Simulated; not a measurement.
# Ta2NCl2 MXene monolayer in a perpendicular field, part 2 of 2

Aim: how the Ta2NCl2 MXene monolayer screens a field along its normal, and what the field does to its bands. A positive field points along +c.

Plane-wave DFT, PBE-D3(BJ), built-in PAW (set soft_1); PAW set soft_1.

So far. Step 2 (Relaxation): The lattice constant a goes from 3.155 to 3.046 Å.

### Step 3. Atoms held, field 0

A sawtooth potential applies the field, turning back in the middle of the vacuum. With the dipole correction the typed value is the field outside the slab. The induced dipole is small, so the SCF threshold is tight.

The cell differs from the one that the last finished run ended in (c 43.159 → 24.404 Å).

The input, input.yaml:

```yaml
crystal:
  lattice:
    - [3.0456262624, 0.0, 0.0]
    - [-1.5228131312, 2.6375897137, 0.0]
    - [0.0, 0.0, 24.4039628325]
  atoms:
    - { symbol: Cl, position: [0.3333333333, 0.6666666667, 0.368792563] }
    - { symbol: Ta, position: [0.6666666667, 0.3333333333, 0.4444712999] }
    - { symbol: "N", position: [0.0, 0.0, 0.5] }
    - { symbol: Ta, position: [0.3333333333, 0.6666666667, 0.5555287001] }
    - { symbol: Cl, position: [0.6666666667, 0.3333333333, 0.631207437] }
kpoints:
  mp_grid: { grid: [18, 18, 1] }
  band_path:
    path: [[0, 0, 0], [0.5, 0, 0], [0.33333333, 0.33333333, 0], [0, 0, 0]]
    npoints: 16
hamiltonian:
  xc: pbe
  dispersion: d3bj
  pseudopotentials: { kind: paw, paw: { folder: soft_1 } }
scf:
  occupations: { method: fermi_dirac, width: 0.02585 }
  convergence: { dr2_threshold: 1.0e-10 }
efield:
  axis: 3
  dipole_correction: true
  ramp_position: 0.97
  ramp_width: 0.06
  amplitude: 0
output:
  dos: { projected: true, e_range: [-6, 5] }
  write_potential: true
  write_density: true
  volumetric_format: npy
  elf: true
```

The run is started by

```console
> dft run input.yaml --threads 2 --pin off --max-ram 3072MiB --backend cpu --events-out ev --progress --plain --runs-dir out
```

Numbers of over 12 decimals in the logs are rounded to 6 here.

What it wrote:

```text
[...]
Crystal: 5 atoms, lattice volume = 196.040 Å³
Basis set: ecut = 420 eV, 3813 PW (Γ)
Bands: 28, of which v1, the nominal top of the filled ones, is band 23 counted from 1 (22 counted from 0)
Symmetry: 6 space group operations
k-points: 37 of 324 (time reversal used)
[...]
SCF iter   1: F=—  HF=-22417.396812 eV  |F-HF|=—  |Δ(HF+E_count)|=         —  Δρ=5.72e-2  dr2=1.25e1  ethr=3.10e-3  p=-0.000 e·Å  D=-8.25e-15 V/Å  ΔV_dip=0.00 eV  dr2_dipole=4.93e-8  V_vac-E_F(+/−)=5.91/5.91 eV  ⟨swp⟩=9.9  Hψ=6225  notcnv=0
efield: sawtooth ramp at fractional position 0.9700 (set: `efield.ramp_position`, or a place that a band, a saddle search or an elastic batch's reference lends), width 0.0600; the density the first Hamiltonian is built on has a dipole p = -0.000 e·Å; the dipole correction subtracts the counter field D = -8.25e-15 V/Å, which shifts the + side's vacuum level by +0.00 eV against the − side's; the planar-averaged density in the ramp window peaks in size at 3.6e-6 e/Å³
[...]
SCF iter   2: F=—  HF=-22415.532562 eV  |F-HF|=—  |Δ(HF+E_count)|=    1.86e0  Δρ=3.88e-2  dr2=4.21e0  ethr=3.10e-3  p=-0.000 e·Å  D=-2.62e-4 V/Å  ΔV_dip=0.01 eV  dr2_dipole=1.21e-8  V_vac-E_F(+/−)=2.18/2.18 eV  ⟨swp⟩=4.4  Hψ=2966  notcnv=0  defer=28
[...]
SCF iter  12: F=-22414.875632 eV  HF=-22414.875632 eV  |F-HF|=4.73e-11  |Δ(HF+E_count)|=   1.79e-9  Δρ=1.14e-7  dr2=5.75e-11  ethr=1.00e-12  p=-0.000 e·Å  D=-6.77e-7 V/Å  ΔV_dip=0.00 eV  dr2_dipole=5.94e-12  V_vac-E_F(+/−)=3.65/3.65 eV  ⟨swp⟩=8.5  Hψ=3677  notcnv=0
SCF 1 converged in 12 iterations: F = -22414.875632 eV  dr2 = 5.75e-11
[...]
NSCF: frozen V_eff on 49 k-points
efield: sawtooth ramp at fractional position 0.9700 (kept from the solve that this one continues, or follows in the run), width 0.0600; the density the first Hamiltonian is built on has a dipole p = -0.000 e·Å; the dipole correction subtracts the counter field D = -6.77e-7 V/Å, which shifts the + side's vacuum level by +0.00 eV against the − side's; the planar-averaged density in the ramp window peaks in size at 3.9e-6 e/Å³
WARN: The output density's exchange-correlation potential varies sharply where the density is thin. Do not read a vacuum level from v_tot or v_xc, or from such a field of the output density. On a cell that repeats whose density bears no net charge and no dipole along the vacuum's axis use v_es (v_loc + v_h of the components); under efield.dipole_correction with no amplitude use v_es + v_field, which holds any externa [...]
SCF converged after 12 iterations
Free energy (F): -22414.875632 eV
[...]
Internal energy: -22414.873320 eV  (E = F + TS)
E sigma→0 (E₀):  -22414.874476 eV
Entropy (-TS):   -0.002313 eV (-0.463 meV/atom)
Fermi energy:    3.510625 eV
Dipole field:    D = 0.000003 V/Å  (p = 0.000003 e·Å, saw-weighted, corrected)
Work function:   Φ+ = 3.6453 eV   Φ− = 3.6454 eV
Levels:          The Fermi level and band energies are counted from a zero that moves with the ramp; work functions are not
[...]
--- Band table (eV; the first three rows and the last of 37) ---
  k-point 0: bands = [... 19 lower, 0.2544, 0.6225, 2.8028, 2.8028, 3.4205, 4.3414, 4.3414, 4.7896, ... 1 higher]
  k-point 1: bands = [... 19 lower, 0.1739, 0.7126, 2.5999, 2.8848, 3.5422, 4.2207, 4.3834, 4.8562, ... 1 higher]
  k-point 2: bands = [... 19 lower, -0.0234, 0.8909, 2.2084, 3.1248, 3.6571, 3.9570, 4.4941, 5.0474, ... 1 higher]
  k-point 36: bands = [... 19 lower, -2.7160, 2.7404, 3.5298, 3.5298, 3.6801, 5.6370, 5.6370, 6.9249, ... 1 higher]
```

It took 18 s on 2 threads of Arm Neoverse V2, shared host; peak memory 0.53 GiB.

The column dr2 measures how far the density is from self-consistency, as an energy; F and HF (Harris–Foulkes) agree once it is small.

This step gave:

| Property | Result |
| --- | --- |
| energy at zero smearing | -22414.8745 eV |
| work function, upper face | 3.645 eV |
| dipole along the normal | 2.85e-6 e·Å |

Running mean over a fixed 2.6 Å (it still follows the layers) of the planar mean; the ramp of the sawtooth is left out. Table of electron's electrostatic potential energy less the Fermi level by z:

z (Å), electron's electrostatic potential energy less the Fermi level (eV) and a bar from the least value:
```
      3.0        3.6 ##############################
      3.5        3.6 ##############################
      4.0        3.6 ##############################
      4.5        3.6 ##############################
      5.0        3.6 ##############################
      5.5        3.6 ##############################
      6.0        3.6 ##############################
      6.5        3.5 ##############################
      7.0        3.0 #############################
      7.5        1.1 #########################
      8.0       -1.6 ####################
      8.5       -3.7 ################
      9.0       -5.9 ############
      9.5       -9.4 ######
     10.0      -11.9 #
     10.5      -12.0 #
     11.0      -12.1 #
     11.5      -12.5 
     12.0      -12.1 #
     12.5      -12.1 #
     13.0      -12.5 
     13.5      -12.0 #
     14.0      -12.0 #
     14.5      -11.6 ##
     15.0       -8.7 #######
     15.5       -5.4 #############
     16.0       -3.4 #################
     16.5       -1.1 #####################
     17.0        1.6 ##########################
     17.5        3.2 #############################
     18.0        3.6 ##############################
     18.5        3.6 ##############################
     19.0        3.6 ##############################
     19.5        3.6 ##############################
     20.0        3.6 ##############################
     20.5        3.6 ##############################
     21.0        3.6 ##############################
```

The density of states has structure finer than the step of the table below, so its rows give means over 0.25 eV, whole bins alone (the curve runs from -6 to 0.97 eV). Peaks (eV: height): -5.780: 9.65, -2.500: 2.11, -1.200: 2.67, -0.840: 2.84, -0.240: 3.55, 0.180: 4.34, 0.420: 5.00.

Table of density of states by energy, zero at the Fermi level; means over each step:

```tsv
energy (eV)	density of states (states/eV a cell)
-5.75	7.45
-5.50	4.21
-5.25	1.99
-5.00	2.25
-4.75	2.39
-4.50	2.19
-4.25	2.01
-4.00	1.73
-3.75	1.11
-3.50	1.02
-3.25	0.819
-3.00	0.767
-2.75	1.21
-2.50	1.51
-2.25	1.08
-2.00	0.414
-1.75	0.770
-1.50	1.19
-1.25	1.39
-1.00	2.15
-0.75	2.28
-0.50	1.99
-0.25	2.60
0.00	1.32
0.25	2.86
0.50	3.51
0.75	2.04
```

Projected DOS per atom over height of the atomic layer and energy from the Fermi level. Layers: Cl Ta N Ta Cl from below.

Values in states/eV, 22 rows by 5 columns, each cell a mean:
```
0.11 0.84 0.06 0.84 0.11
0.19 1.30 0.20 1.30 0.19
0.14 0.98 0.25 0.98 0.14
0.08 0.71 0.13 0.71 0.08
0.14 0.93 0.17 0.93 0.14
0.10 0.82 0.28 0.82 0.10
0.08 0.74 0.23 0.74 0.08
0.08 0.48 0.06 0.48 0.08
0.07 0.37 0.05 0.37 0.07
0.04 0.18 0.04 0.18 0.04
0.09 0.46 0.07 0.46 0.09
0.11 0.56 0.07 0.56 0.11
0.07 0.31 0.05 0.31 0.07
0.14 0.25 0.07 0.25 0.14
0.25 0.22 0.09 0.22 0.25
0.51 0.22 0.08 0.22 0.51
0.78 0.15 0.14 0.15 0.78
0.84 0.18 0.13 0.18 0.84
0.94 0.20 0.10 0.20 0.94
0.73 0.18 0.15 0.18 0.73
1.02 0.55 1.56 0.55 1.02
1.72 0.81 2.35 0.81 1.72
```
Columns: height of the atomic layer (Å) from 9 to 15.4 (not evenly spaced); rows upwards: energy from the Fermi level (eV) from -5.96 to 0.97.

Electronic bands along the path, in eV, zero at the Fermi level:

```tsv
point	band 19	band 20	band 21	band 22	band 23	band 24	band 25	band 26
Γ	-3.26	-3.26	-2.89	-0.71	-0.71	-0.09	0.83	0.83
halfway	-4.37	-4.04	-3.03	-1.04	-0.23	0.39	0.86	1.60
M	-4.84	-4.29	-4.17	-1.17	1.86	2.31	2.44	3.16
halfway	-5.93	-5.74	-2.67	-0.54	0.98	1.53	2.24	2.63
K	-6.23	-6.23	-0.77	0.02	0.02	0.17	2.13	2.13
halfway	-4.93	-4.85	-2.11	-1.65	-0.48	0.43	1.88	2.08
Γ	-3.26	-3.26	-2.89	-0.71	-0.71	-0.09	0.83	0.83
```

ELF in the ca plane at fractional y = 0.333, with atoms of Ta and Cl within 0.2 Å of it. It is the smooth field of the valence electrons, not physical close to the nuclei.

Values, 5 rows by 16 columns, each cell a mean:
```
0.00 0.00 0.00 0.01 0.10 0.34 0.28 0.62 0.29 0.24 0.26 0.72 0.83 0.46 0.03 0.00
0.00 0.00 0.00 0.00 0.01 0.07 0.36 0.46 0.41 0.25 0.40 0.62 0.68 0.59 0.05 0.00
0.00 0.00 0.00 0.01 0.11 0.34 0.29 0.61 0.29 0.24 0.27 0.71 0.82 0.46 0.03 0.00
0.00 0.00 0.00 0.03 0.38 0.76 0.45 0.26 0.45 0.32 0.31 0.32 0.37 0.10 0.01 0.00
0.00 0.00 0.00 0.03 0.39 0.78 0.46 0.24 0.46 0.32 0.30 0.30 0.35 0.09 0.00 0.00
```
Columns run along c (16.0 Å, from fractional 0.14 to 0.80 of the cell), rows up along a (3.0 Å). Atoms in or near the plane, at fractional coordinates: Ta at (0.44, 0.67), Cl at (0.63, 0.67).

Valence density in the ca plane at fractional y = 0.333, with atoms of Ta and Cl within 0.2 Å of it. It is the smooth field of the valence electrons, not physical close to the nuclei.

Values in e/Å³, 5 rows by 16 columns, each cell a mean:
```
0.0 0.0 0.0 0.0 0.0 0.2 0.5 2.6 0.7 0.3 0.3 1.0 1.0 0.1 0.0 0.0
0.0 0.0 0.0 0.0 0.0 0.1 1.0 4.3 1.3 0.2 0.3 1.2 1.2 0.2 0.0 0.0
0.0 0.0 0.0 0.0 0.0 0.2 0.5 2.7 0.7 0.3 0.3 1.0 1.0 0.1 0.0 0.0
0.0 0.0 0.0 0.0 0.1 0.5 0.4 0.4 0.4 0.5 0.7 0.3 0.2 0.0 0.0 0.0
0.0 0.0 0.0 0.0 0.1 0.5 0.4 0.4 0.4 0.5 0.7 0.3 0.2 0.0 0.0 0.0
```
Columns run along c (16.0 Å, from fractional 0.14 to 0.80 of the cell), rows up along a (3.0 Å). Atoms in or near the plane, at fractional coordinates: Ta at (0.44, 0.67), Cl at (0.63, 0.67).

Electrostatic potential energy in the ca plane at fractional y = 0.333, with atoms of Ta and Cl within 0.2 Å of it. With pseudopotentials it is smooth inside the atoms' cores, unlike the true potential.

Values in eV, 5 rows by 16 columns, each cell a mean:
```
  7   7   7   7   7   7   6   2 -20 -27   0  -1  -2 -24  -4   7
  7   7   7   7   7   7   6   2 -30 -37  -2   3  -4 -39 -14   7
  7   7   7   7   7   7   6   2 -21 -27   0  -1  -2 -25  -4   7
  7   7   7   7   7   7   3  -3  -2  -3   0 -11  -6   2   5   7
  7   7   7   7   7   7   3  -2  -1  -2   0 -11  -6   3   6   7
```
Columns run along c (16.0 Å, from fractional 0.08 to 0.73 of the cell; values clipped at the 3rd and 97th percentile), rows up along a (3.0 Å). Atoms in or near the plane, at fractional coordinates: Ta at (0.44, 0.67), Cl at (0.63, 0.67).

The work function of the upper face is 3.65 eV.

### Step 4. Single point, field 0.1 V/Å

Changes to input.yaml since step 3:

```diff
@@ -26,7 +26,6 @@
   dipole_correction: true
-  ramp_position: 0.97
-  ramp_width: 0.06
-  amplitude: 0
+  ramp_position: 0.9475
+  ramp_width: 0.1049
+  amplitude: 0.1
 output:
-  dos: { projected: true, e_range: [-6, 5] }
   write_potential: true
@@ -34,2 +33 @@
   volumetric_format: npy
-  elf: true
```

What it wrote:

```text
[...]
Crystal: 5 atoms, lattice volume = 196.040 Å³
Basis set: ecut = 420 eV, 3813 PW (Γ)
Bands: 28, of which v1, the nominal top of the filled ones, is band 23 counted from 1 (22 counted from 0)
Symmetry: 6 space group operations
k-points: 37 of 324 (time reversal used)
[...]
k-point 0: bands = [... 19 lower, 0.2542, 0.6221, 2.8024, 2.8024, 3.4201, 4.3410, 4.3410, 4.7891, ... 1 higher]
  k-point 1: bands = [... 19 lower, 0.1738, 0.7122, 2.5995, 2.8844, 3.5417, 4.2203, 4.3830, 4.8558, ... 1 higher]
  k-point 2: bands = [... 19 lower, -0.0235, 0.8905, 2.2079, 3.1244, 3.6566, 3.9565, 4.4937, 5.0470, ... 1 higher]
  k-point 36: bands = [... 19 lower, -2.7062, 2.7400, 3.5268, 3.5320, 3.6797, 5.6345, 5.6387, 6.9245, ... 1 higher]
[key lines of the parts left out:]
SCF converged after 12 iterations
Free energy (F): -22414.877455 eV
Fermi energy:    3.510179 eV
Dipole field:    D = 0.033655 V/Å  (p = 0.036462 e·Å, saw-weighted, corrected)
```

The job ended after 17 s (2 threads; peak memory 0.51 GiB).

The dipole is 0.0365 e·Å.

### Step 5. Atoms held, field -0.1 V/Å

Changes to input.yaml since step 4:

```diff
@@ -28,3 +28,3 @@
   ramp_width: 0.1049
-  amplitude: 0.1
+  amplitude: -0.1
 output:
```

What it wrote:

```text
[...]
Crystal: 5 atoms, lattice volume = 196.040 Å³
Basis set: ecut = 420 eV, 3813 PW (Γ)
Bands: 28, of which v1, the nominal top of the filled ones, is band 23 counted from 1 (22 counted from 0)
Symmetry: 6 space group operations
k-points: 37 of 324 (time reversal used)
[...]
k-point 0: bands = [... 19 lower, 0.2540, 0.6219, 2.8022, 2.8022, 3.4199, 4.3408, 4.3408, 4.7890, ... 1 higher]
  k-point 1: bands = [... 19 lower, 0.1736, 0.7120, 2.5994, 2.8842, 3.5416, 4.2201, 4.3828, 4.8556, ... 1 higher]
  k-point 2: bands = [... 19 lower, -0.0236, 0.8904, 2.2078, 3.1242, 3.6564, 3.9564, 4.4936, 5.0469, ... 1 higher]
  k-point 36: bands = [... 19 lower, -2.7064, 2.7398, 3.5266, 3.5318, 3.6795, 5.6343, 5.6385, 6.9243, ... 1 higher]
[key lines of the parts left out:]
SCF converged after 12 iterations
Free energy (F): -22414.877455 eV
Fermi energy:    3.510016 eV
Dipole field:    D = -0.033657 V/Å  (p = -0.036463 e·Å, saw-weighted, corrected)
```

Wall time 17 s (2 threads); peak memory 0.51 GiB.

The dipole is -0.0365 e·Å.

### Step 6. Response, atoms held

This step: plane-wave DFT, PBE-D3(BJ), built-in PAW (set soft_1); response to a field along the normal, atoms held; PAW set soft_1.

The dipoles give the slope, and the difference of two potentials shows where the field is screened.

Numbers from this step:

```
equivalent conductor thickness p/(ε₀AE) : 8.213 Å
distance between the outer atoms        : 6.404 Å
```

Dipole of the cell against applied field:

```tsv
applied field (V/Å)	dipole of the cell (e·Å)
-0.1000	-0.0365
0.0000	2.9e-6
0.1000	0.0365
```

Local field over the applied field, running mean. From the potentials at -0.1 and 0.1 V/Å; running mean over 2.5 Å. Local field over applied field against z:

```tsv
z (Å)	local field over applied field
5	0.996
6	0.973
7	0.834
8	0.503
9	0.197
10	0.0664
11	0.0351
12	-0.0137
13	0.0137
14	0.0506
15	0.125
16	0.361
17	0.714
18	0.941
19	0.992
20	0.999
```

Electrons, planar mean, per unit field. Table of induced electron density by z:

```tsv
z (Å)	induced electron density (e/Å³ per V/Å)
5	1.6e-5
6	1.3e-4
7	8.7e-4
8	0.00370
9	9.4e-4
10	-7.8e-4
11	6.4e-4
12	1.8e-4
13	1.9e-4
14	-0.00104
15	1.2e-4
16	-0.00306
17	-0.00179
18	-2.8e-4
19	-3.8e-5
20	-4.8e-6
```

By hand: between -0.1 and 0.1 V/Å the dipole changes by 0.07292 e·Å, a slope of 0.3646 e·Å²/V. A perfect conductor of thickness t has p = ε₀AEt, so t = 180.95 × 0.3646 / 8.033 = 8.21 Å (e/ε₀ = 180.95 V·Å, A in Å²).

The induced dipole is that of a conductor 8.21 Å thick.

### Step 7. Outcome

| Quantity | Value |
| --- | --- |
| gap without field | none |
| work function, upper face | 3.65 eV |
| equivalent conductor thickness, atoms held | 8.21 Å |

**Reading.** The induced dipole equals that of a perfect conductor 8.21 Å thick, while the outer atoms lie 6.40 Å apart. There is no gap over 0.03 eV, with or without the field. The first relaxation ran with spin and lost its moment, and the later runs have none; other magnetic states were not tried. Spin-orbit coupling is left out, which matters for the bands of elements this heavy. The MXene's terminations sit over the metal atoms of its far layer; the site over carbon or nitrogen, which some compounds prefer, was not run.

[Logs are printed without paths, hosts, clocks, repeated set-up lines and the standing remarks that a program may print on its own settings, such as how far it seeks lower states.]

[Hosts, paths, dates, database ids (printed as entryN), source tags and the programs' standing remarks are cut or masked in the printed files.]

[Maps of the electrostatic potential energy from the program leave out the sawtooth potential of an applied field or a dipole correction, so their vacuum need not be flat; planar profiles and work functions include it.]

[The density of states shown here was stored with 400 of the rows of the run's finer table, so its peaks can read low, often by over a quarter, or be missed, and its means over a window can be off by a tenth or more.]
